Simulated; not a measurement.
## Zr2NO2 MXene monolayer in a perpendicular field

Wanted: the out-of-plane response of the Zr2NO2 MXene monolayer. A positive field points along +c.

Program: an electronic-structure code. Level of theory: plane-wave DFT, PBE-D3(BJ), built-in PAW. Results are calculated unless marked as measured.

This is a report of a sequence of runs, with most program output left out.

## 1. Set-up

The cell holds 5 atoms: 2 O, 2 Zr and 1 N. Cell: a = 3.217 Å, b = 3.217 Å, c = 41.025 Å, α = 90.0°, β = 90.0°, γ = 120.0°. Vacuum lies along c.

## 2. Relaxation

The starting cell is a guess, so the in-plane lattice and the atoms are relaxed first, with the slab cut off from its images along the normal.

Contents of input.yaml:

```yaml
crystal:
  lattice:
    - [3.2175, 0.0, 0.0]
    - [-1.60875, 2.7864367367, 0.0]
    - [0.0, 0.0, 41.0246026426]
  atoms:
    - { symbol: O, position: [0.3333333333, 0.6666666667, 0.4387611053] }
    - { symbol: Zr, position: [0.6666666667, 0.3333333333, 0.4690541847], spin: 1.0 }
    - { symbol: "N", position: [0.0, 0.0, 0.5] }
    - { symbol: Zr, position: [0.3333333333, 0.6666666667, 0.5309458153], spin: 1.0 }
    - { symbol: O, position: [0.6666666667, 0.3333333333, 0.5612388947] }
  periodic: [true, true, false]
magnetization:
  spin_polarized: true
kpoints:
  mp_grid: { grid: [12, 12, 1] }
hamiltonian:
  xc: pbe
  dispersion: d3bj
scf:
  occupations: { method: fermi_dirac, width: 0.05 }
  convergence: { dr2_threshold: 1.0e-09 }
relax:
  f_tol: 0.004
  max_steps: 90
  cell: {}
output:
  write_potential: true
  write_density: true
  volumetric_format: npy
```

On the command line:

```sh
$ dft run input.yaml --threads 2 --pin off --max-ram 3072MiB --backend cpu --events-out ev --progress --plain --runs-dir out
```

Elapsed: 2.3 min, on 2 threads of Arm Neoverse V1, shared host; peak memory 0.81 GiB; 4.5 min of CPU time.

Step by step:

```csv
step,energy less that of the first step (eV),largest force component (eV/Å),volume (Å³)
1,0.0000,4.8350,367.80
2,-0.7079,2.7595,374.76
3,-0.9292,0.2636,383.16
4,-0.9729,0.0611,370.54
5,-0.9747,0.0041,373.71
6,-0.9748,0.0004,373.62
7*,-0.9783,0.0011,373.62
8,-0.9782,0.0001,373.80
9*,-0.9783,0.0001,373.80
```

Relaxation steps marked * repeat the geometry before them on a plane-wave basis chosen anew for their cell, so energy and pressure can jump there.

The run keeps the 12 symmetry operations that it works with, so distortions that break them were not tested.

```
cell as run  before  after  change
      a (Å)   3.217  3.244  +0.8 %
      b (Å)   3.217  3.244  +0.8 %
```

The atoms that moved most (Å, along periodic axes as changes of fractional coordinates times the final cell, across vacuum about the mean position):

```
atom     dx     dy      dz  length
  O1  0.000  0.000   0.182   0.182
  O5  0.000  0.000  -0.182   0.182
 Zr2  0.000  0.000  -0.082   0.082
 Zr4  0.000  0.000   0.082   0.082
```

The relaxed structure:

```xyz
5
Lattice="3.2437 0.0000 0.0000 -1.6218 2.8091 0.0000 0.0000 0.0000 41.0246" Properties=species:S:1:pos:R:3
O     0.0000    1.8727   18.1824
Zr    1.6218    0.9364   19.1612
N     0.0000    0.0000   20.5123
Zr    0.0000    1.8727   21.8634
O     1.6218    0.9364   22.8422
```

This step gave:

```
energy at zero smearing : -9895.3404 eV
```

The lattice constant a goes from 3.217 to 3.244 Å.

## 3. Atoms held, field 0

A sawtooth potential applies the field, turning back in the middle of the vacuum. With the dipole correction the typed value is the field outside the slab. The induced dipole is small, so the SCF threshold is tight.

The cell differs from the one that the last finished run ended in (c 41.025 → 22.660 Å).

Contents of input.yaml:

```yaml
crystal:
  lattice:
    - [3.2436504002, 0.0, 0.0]
    - [-1.6218252001, 2.8090836476, 0.0]
    - [0.0, 0.0, 22.6597039443]
  atoms:
    - { symbol: O, position: [0.3333333333, 0.6666666667, 0.3971808291] }
    - { symbol: Zr, position: [0.6666666667, 0.3333333333, 0.4403728274] }
    - { symbol: "N", position: [0.0, 0.0, 0.5] }
    - { symbol: Zr, position: [0.3333333333, 0.6666666667, 0.5596271726] }
    - { symbol: O, position: [0.6666666667, 0.3333333333, 0.6028191709] }
kpoints:
  mp_grid: { grid: [18, 18, 1] }
  band_path:
    path: [[0, 0, 0], [0.5, 0, 0], [0.33333333, 0.33333333, 0], [0, 0, 0]]
    npoints: 16
hamiltonian:
  xc: pbe
  dispersion: d3bj
scf:
  occupations: { method: fermi_dirac, width: 0.02585 }
  convergence: { dr2_threshold: 1.0e-10 }
efield:
  axis: 3
  dipole_correction: true
  ramp_position: 0.97
  ramp_width: 0.06
  amplitude: 0
output:
  dos: { projected: true, e_range: [-6, 5] }
  write_potential: true
  write_density: true
  volumetric_format: npy
  elf: true
```

The job ended after 19 s (2 threads; peak memory 0.54 GiB).

Numbers from this step:

| Item | Value |
| --- | --- |
| energy at zero smearing | -9895.3456 eV |
| work function, upper face | 4.750 eV |
| dipole along the normal | -2.79e-7 e·Å |

Running mean over a fixed 2.7 Å (it still follows the layers) of the planar mean; the ramp of the sawtooth is left out. Table of electron's electrostatic potential energy less the Fermi level by z:

z (Å), electron's electrostatic potential energy less the Fermi level (eV) and a bar from the least value:
```
      3.0        4.7 ##############################
      3.5        4.7 ##############################
      4.0        4.7 ##############################
      4.5        4.7 ##############################
      5.0        4.7 ##############################
      5.5        4.7 ##############################
      6.0        4.7 ##############################
      6.5        4.7 ##############################
      7.0        4.5 ##############################
      7.5        3.2 ###########################
      8.0        0.5 ######################
      8.5       -3.4 ################
      9.0       -7.6 ########
      9.5      -10.3 ###
     10.0      -12.0 
     10.5      -12.2 
     11.0      -11.6 #
     11.5      -11.6 #
     12.0      -12.0 #
     12.5      -12.3 
     13.0      -11.0 ##
     13.5       -8.7 ######
     14.0       -4.8 #############
     14.5       -0.6 #####################
     15.0        2.5 ##########################
     15.5        4.3 #############################
     16.0        4.7 ##############################
     16.5        4.7 ##############################
     17.0        4.7 ##############################
     17.5        4.7 ##############################
     18.0        4.7 ##############################
     18.5        4.7 ##############################
     19.0        4.7 ##############################
     19.5        4.7 ##############################
```

The density of states has structure finer than the step of the table below, so its rows give means over 0.25 eV, whole bins alone (the curve runs from -6 to 1.99 eV). Peaks (eV: height): -5.670: 18.7, -5.340: 14.9, -4.620: 17.7, -4.510: 9.88, -4.100: 9.33, -3.680: 13.0, 1.860: 9.31.

Table of density of states by energy, zero at the Fermi level; means over each step:

```
energy (eV)  density of states (states/eV a cell)
      -5.75                                  7.03
      -5.50                                  8.02
      -5.25                                  6.74
      -5.00                                  3.64
      -4.75                                  3.42
      -4.50                                  5.36
      -4.25                                  4.72
      -4.00                                  4.24
      -3.75                                  6.59
      -3.50                                  2.10
      -3.25                                  2.09
      -3.00                                0.0542
      -2.75                                     0
      -2.50                                     0
      -2.25                                     0
      -2.00                                     0
      -1.75                                     0
      -1.50                                     0
      -1.25                                     0
      -1.00                                     0
      -0.75                               0.00965
      -0.50                                  1.38
      -0.25                                  1.71
       0.00                                  2.25
       0.25                                  1.50
       0.50                                  1.15
       0.75                                  1.15
       1.00                                  1.40
       1.25                                  2.00
       1.50                                  1.92
       1.75                                  3.27
```

Projected DOS per atom over height of the atomic layer and energy from the Fermi level. Layers: O Zr N Zr O from below.

Values in states/eV, 22 rows by 5 columns, each cell a mean:
```
0.12 1.29 0.25 1.29 0.12
0.09 0.74 0.22 0.74 0.09
0.10 0.56 0.15 0.56 0.10
0.07 0.48 0.07 0.48 0.07
0.08 0.51 0.07 0.51 0.08
0.17 0.81 0.12 0.81 0.17
0.21 0.55 0.06 0.55 0.21
0.04 0.08 0.00 0.08 0.04
0.00 0.00 0.00 0.00 0.00
0.00 0.00 0.00 0.00 0.00
0.00 0.00 0.00 0.00 0.00
0.00 0.00 0.00 0.00 0.00
0.00 0.00 0.00 0.00 0.00
0.00 0.00 0.01 0.00 0.00
0.44 0.06 0.80 0.06 0.44
1.19 0.22 1.92 0.22 1.19
1.11 0.28 1.38 0.28 1.11
1.71 0.41 0.96 0.41 1.71
1.58 0.26 0.17 0.26 1.58
1.35 0.48 0.55 0.48 1.35
2.13 1.32 1.86 1.32 2.13
1.68 1.00 1.12 1.00 1.68
```
Columns: height of the atomic layer (Å) from 9 to 13.7 (not evenly spaced); rows upwards: energy from the Fermi level (eV) from -5.96 to 1.96.

The electronic bands at the labelled points (eV, zero at the Fermi level):

| point | band 17 | band 18 | band 19 | band 20 | band 21 | band 22 | band 23 | band 24 |
| --- | --- | --- | --- | --- | --- | --- | --- | --- |
| Γ | -5.37 | -3.53 | -3.07 | -3.07 | 0.46 | 0.46 | 0.79 | 2.07 |
| halfway | -5.15 | -4.37 | -3.77 | -3.43 | -0.29 | 1.51 | 1.68 | 2.43 |
| M | -4.61 | -4.55 | -3.68 | -3.66 | -0.62 | 1.83 | 2.71 | 3.05 |
| halfway | -4.69 | -4.48 | -4.21 | -3.66 | 0.05 | 1.91 | 2.12 | 2.38 |
| K | -4.59 | -4.59 | -4.12 | -4.12 | 0.89 | 1.50 | 1.50 | 2.55 |
| halfway | -5.00 | -4.29 | -4.17 | -3.46 | 0.11 | 0.93 | 2.18 | 2.50 |
| Γ | -5.37 | -3.53 | -3.07 | -3.07 | 0.46 | 0.46 | 0.79 | 2.07 |

Electrostatic potential energy in the ca plane at fractional y = 0.333, with atoms of Zr and O within 0.2 Å of it. With pseudopotentials it is smooth inside the atoms' cores, unlike the true potential.

Ten even steps from '0' (-48 eV) to '9' (6 eV), each cell a mean:
```
99999999999999999999875335788888877999999999
99999999999999999999861001588988722599999999
99999999999999999999850000478998500389999999
99999999999999999999861001588888732699999999
99999999999999999999986435788887888999999999
99999999999999999999988778888766688999999999
99999999999999999999998888888765678999999999
99999999999999999999988778888876788999999999
```
Columns run along c (16.0 Å, from fractional 0.07 to 0.77 of the cell; values clipped at the 3rd and 97th percentile), rows up along a (3.2 Å). Atoms in or near the plane, at fractional coordinates: Zr at (0.44, 0.67), O at (0.60, 0.67).

Valence density in the ca plane at fractional y = 0.333, with atoms of Zr and O within 0.2 Å of it. It is the smooth field of the valence electrons, not physical close to the nuclei.

Ten steps, logarithmic in the rise over the least value, from '0' (0.0 e/Å³) to '9' (6.2 e/Å³), each cell a mean:
```
00000000000000001246765333334565420000000000
00000000000000001368887422234798631000000000
00000000000000001368888522235899741000000000
00000000000000001258887422234788631000000000
00000000000000001245664333334455310000000000
00000000000000012343333444444432100000000000
00000000000000013443333444455421100000000000
00000000000000012343333444444432100000000000
```
Columns run along c (16.0 Å, from fractional 0.12 to 0.82 of the cell), rows up along a (3.2 Å). Atoms in or near the plane, at fractional coordinates: Zr at (0.44, 0.67), O at (0.60, 0.67).

ELF in the ca plane at fractional y = 0.333, with atoms of Zr and O within 0.2 Å of it. It is the smooth field of the valence electrons, not physical close to the nuclei.

Values, 5 rows by 16 columns, each cell a mean:
```
0.00 0.00 0.00 0.00 0.00 0.06 0.22 0.64 0.30 0.18 0.40 0.75 0.34 0.02 0.00 0.00
0.00 0.00 0.00 0.00 0.00 0.01 0.38 0.49 0.42 0.15 0.62 0.66 0.48 0.04 0.00 0.00
0.00 0.00 0.00 0.00 0.00 0.06 0.23 0.66 0.30 0.17 0.42 0.75 0.35 0.02 0.00 0.00
0.00 0.00 0.00 0.00 0.01 0.24 0.49 0.18 0.44 0.29 0.25 0.20 0.06 0.00 0.00 0.00
0.00 0.00 0.00 0.00 0.01 0.25 0.50 0.16 0.45 0.29 0.24 0.17 0.05 0.00 0.00 0.00
```
Columns run along c (16.0 Å, from fractional 0.12 to 0.82 of the cell), rows up along a (3.2 Å). Atoms in or near the plane, at fractional coordinates: Zr at (0.44, 0.67), O at (0.60, 0.67).

The work function of the upper face is 4.75 eV.

## 4. Atoms held, field 0.1 V/Å

Changes to input.yaml since step 3:

```diff
@@ -27,5 +27,4 @@
   ramp_width: 0.06
-  amplitude: 0
+  amplitude: 0.1
 output:
-  dos: { projected: true, e_range: [-6, 5] }
   write_potential: true
@@ -33,2 +32 @@
   volumetric_format: npy
-  elf: true
```

Wall time 22 s (2 threads); peak memory 0.53 GiB.

The dipole is 0.0284 e·Å.

## 5. Atoms held, field -0.1 V/Å

Changes to input.yaml since step 4:

```diff
@@ -27,3 +27,3 @@
   ramp_width: 0.06
-  amplitude: 0.1
+  amplitude: -0.1
 output:
```

It took 22 s on 2 threads; peak memory 0.52 GiB; 44 s of CPU time.

The dipole is -0.0284 e·Å.

## 6. Response, atoms held

This step: plane-wave DFT, PBE-D3(BJ), built-in PAW; response to a field along the normal, atoms held.

The dipoles give the slope, and the difference of two potentials shows where the field is screened.

Numbers from this step:

```
equivalent conductor thickness p/(ε₀AE) : 5.646 Å
distance between the outer atoms        : 4.660 Å
```

Table of dipole of the cell by applied field:

```csv
applied field (V/Å),dipole of the cell (e·Å)
-0.1000,-0.0284
0.0000,-2.8e-7
0.1000,0.0284
```

Local field over the applied field, running mean. From the potentials at -0.1 and 0.1 V/Å; running mean over 2.5 Å. Local field over applied field against z:

```csv
z (Å),local field over applied field
4.5,1.000
5.0,0.999
5.5,0.998
6.0,0.991
6.5,0.972
7.0,0.919
7.5,0.809
8.0,0.657
8.5,0.482
9.0,0.316
9.5,0.181
10.0,0.0943
10.5,0.0485
11.0,0.0385
11.5,0.0384
12.0,0.0423
12.5,0.0759
13.0,0.148
13.5,0.269
14.0,0.427
14.5,0.602
15.0,0.764
15.5,0.890
16.0,0.960
16.5,0.987
17.0,0.996
17.5,0.999
18.0,1.000
18.5,1.000
```

Electrons, planar mean, per unit field. Table of induced electron density by z:

```csv
z (Å),induced electron density (e/Å³ per V/Å)
4.11,2.0e-7
4.53,7.2e-7
4.96,2.2e-6
5.24,4.4e-6
5.66,1.4e-5
6.09,4.1e-5
6.51,1.2e-4
6.80,2.4e-4
7.22,6.2e-4
7.65,0.00149
8.07,0.00297
8.36,0.00362
8.78,0.00194
9.21,0.00206
9.63,2.0e-4
9.91,-2.4e-5
10.34,1.3e-4
10.76,7.3e-4
11.19,5.1e-5
11.47,-5.1e-5
11.90,-7.3e-4
12.32,-1.3e-4
12.75,2.4e-5
13.03,-2.0e-4
13.45,-0.00206
13.88,-0.00194
14.30,-0.00362
14.59,-0.00297
15.01,-0.00149
15.44,-6.2e-4
15.86,-2.4e-4
16.14,-1.2e-4
16.57,-4.1e-5
16.99,-1.4e-5
17.42,-4.4e-6
17.70,-2.2e-6
18.13,-7.2e-7
18.55,-2.0e-7
```

By hand: between -0.1 and 0.1 V/Å the dipole changes by 0.05686 e·Å, a slope of 0.2843 e·Å²/V. A perfect conductor of thickness t has p = ε₀AEt, so t = 180.95 × 0.2843 / 9.112 = 5.65 Å (e/ε₀ = 180.95 V·Å, A in Å²).

The induced dipole is that of a conductor 5.65 Å thick.

## 7. Summary of results

| Quantity | Value |
| --- | --- |
| gap without field | none |
| work function, upper face | 4.75 eV |
| equivalent conductor thickness, atoms held | 5.65 Å |

The induced dipole equals that of a perfect conductor 5.65 Å thick, while the outer atoms lie 4.66 Å apart. There is no gap over 0.03 eV, with or without the field. The first relaxation ran with spin and lost its moment, and the later runs have none; other magnetic states were not tried. Spin-orbit coupling is left out. The MXene's terminations sit over the metal atoms of its far layer; the site over carbon or nitrogen, which some compounds prefer, was not run.

[Logs are printed without paths, hosts, clocks, repeated set-up lines and the standing remarks that a program may print on its own settings, such as how far it seeks lower states.]

[Hosts, paths, dates, database ids (printed as entryN), source tags and the programs' standing remarks are cut or masked in the printed files.]

[Maps of the electrostatic potential energy from the program leave out the sawtooth potential of an applied field or a dipole correction, so their vacuum need not be flat; planar profiles and work functions include it.]

[The density of states shown here was stored with 400 of the rows of the run's finer table, so its peaks can read low, often by over a quarter, or be missed, and its means over a window can be off by a tenth or more.]
